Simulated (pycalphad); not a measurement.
Effect of Li content in Mg-Li

All values are pycalphad results on the COST 507 light-alloy database (1999) (1 atm), not direct measurements. The data set is of 1999 and partly superseded. Amounts are mole fractions of atoms. Kinetics are ignored, which matters at the lower temperatures.

| alloy | liquidus (°C) | first solid | solidus (°C) | phases at 152 °C |
|---|---|---|---|---|
| Mg-2.66Li (at.%) | ___ | HCP_A3 | ___ | HCP_A3 1.00 |
| Mg-5.31Li (at.%) | 639 | HCP_A3 | 635 | HCP_A3 1.00 |
| Mg-10.62Li (at.%) | 627 | HCP_A3 | 619 | HCP_A3 1.00 |
| Mg-15.93Li (at.%) | 613 | HCP_A3 | 595 | HCP_A3 1.00 |
| Mg-21.24Li (at.%) | 597 | HCP_A3 | 592 | HCP_A3 0.72, BCC_A2 0.28 |
| Mg-42.48Li (at.%) | 570 | BCC_A2 | 541 | BCC_A2 1.00 |

Task: Complete the blanks.

Result: 
- Mg-2.66Li (at.%), liquidus (°C): 644
- Mg-2.66Li (at.%), solidus (°C): 643

BCC_A2 is bcc; HCP_A3 is hcp.
